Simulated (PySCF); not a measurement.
Gas-phase reaction: 2 HPO₃ ⇌ P₂ + H₂ + 6 O

Energies from PySCF, thermal terms from the rigid-rotor harmonic-oscillator model, ideal gas at 1 bar. † marks an energy on the PBE0/def2-TZVP geometry and frequencies. MP2 and CCSD(T) freeze the core. Open shells (unrestricted): O (multiplicity 3); the rest are closed-shell singlets. Spin-orbit splitting is ignored; it lowers the true energy and changes the entropy of O. HPO₃: computed as isolated molecules; such fragments, hydroxides, amides, oligomers or adducts are transient or little studied in the gas. MP2 isn't extrapolated to the basis-set limit. CCSD(T) isn't extrapolated to the basis-set limit.

CCSD(T)/def2-SVP† gives ΔH°(298 K) = 2518 kJ.

Q: What do PBE/def2-TZVP†, CCSD(T)/def2-TZVPP†, MP2/def2-SVP† give?

A: PBE/def2-TZVP†: 3186 kJ; CCSD(T)/def2-TZVPP†: 2896 kJ; MP2/def2-SVP†: 2752 kJ. For scale, ΔH°(298 K) is 2518 kJ at this level, 3039 kJ at ωB97M-V/def2-TZVP†, and runs from 1474 to 5139 kJ over the 20 levels computed.
